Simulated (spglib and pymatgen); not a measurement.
This cell was written in a non-standard basis with a shifted origin.

```
CELL_PARAMETERS angstrom
    -10.24004     0.00000     0.00000
      0.00000     0.00000     6.05843
      5.12002     8.86813     6.05843
ATOMIC_POSITIONS crystal
  Be 0.14804 0.66469 0.42042
  Be 0.81471 0.83136 0.75375
  La 0.87494 0.44733 0.22657
  La 0.08780 0.22629 0.94761
  La 0.73546 0.69324 0.48066
  La 0.34189 0.33272 0.34118
  La 0.62085 0.34090 0.83300
  La 0.22728 0.98038 0.69352
  S  0.36763 0.38928 0.56696
  S  0.00150 0.46276 0.49348
  S  0.40061 0.96057 0.23753
  S  0.25017 0.69177 0.00633
  S  0.59511 0.84902 0.60722
  S  0.71257 0.03025 0.16785
  S  0.14804 0.01553 0.42042
  S  0.56213 0.76145 0.93665
  S  0.63181 0.37981 0.31829
  S  0.96124 0.77554 0.68070
  S  0.07498 0.75541 0.20083
  S  0.88776 0.48289 0.97335
  S  0.81471 0.18220 0.75375
  S  0.33093 0.34221 0.85589
  Sc 0.48137 0.35802 0.08709
  Sc 0.48137 0.85802 0.08709
```

Problem. Find the space group, the conventional cell and the occupied Wyckoff positions.

Solution. Hexagonal, point group 6, Pearson symbol hP24; the primitive cell holds 24 atoms. Sites, in one of the equivalent choices of origin:

Space group P6₃ (No. 173); a = b = 10.240 Å, c = 6.058 Å, α = β = 90.00°, γ = 120.00°

```tsv
atom	site	symmetry	x	y	z
La	6c	1	0.1395	0.3936	0.2473
Sc	2a	3..	0.0000	0.0000	0.0185
Be	2b	3..	0.6667	0.3333	0.1585
S	2b	3..	0.3333	0.6667	0.0094
S	6c	1	0.5201	0.1137	0.0297
S	6c	1	0.2312	0.1504	0.2715
```

Coordinates from mp-866696 of the Materials Project (computed, not measured). By spglib and pymatgen, symprec 0.01 Å.
